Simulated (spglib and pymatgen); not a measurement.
Space group P6₃/mmc (No. 194); a = b = 5.7664 Å, c = 4.7444 Å, α = β = 90.00°, γ = 120.00°

```csv
atom,site,symmetry,x,y,z
Mn,2d,-6m2,0.6667,0.3333,0.2500
Au,6h,mm2,0.1687,0.3374,0.2500
```

Do the factor-group analysis of the Γ-point phonons.

Point group 6/mmm, 8 atoms in the primitive cell, 24 modes. Γ = A1g + A2g + 2B1g + E1g + 3E2g + 2A2u + B1u + B2u + 3E1u + E2u. Acoustic: A2u + E1u. IR active: A2u + 2E1u. Raman active: A1g + E1g + 3E2g. Silent: A2g + 2B1g + B1u + B2u + E2u. (Labels as in phonopy's character tables, standard setting.)

State what symmetry allows for the dielectric, piezoelectric and elastic tensors.


- Point group = 6/mmm
- Centre of inversion = yes
- Chiral (Sohncke) group = no
- Spontaneous polarisation = forbidden
- Dielectric tensor = 2 independent; non-zero ε11, ε22, ε33
- Piezoelectric tensor = all zero
- Elastic tensor = 5 independent; non-zero C11, C12, C13, C22, C23, C33, C44, C55, C66

(Cartesian frame: a along x, b in the xy plane; Voigt indices.)

Structure: Materials Project mp-1186010, relaxed with DFT. (spglib and pymatgen; tolerance 0.01 Å.)
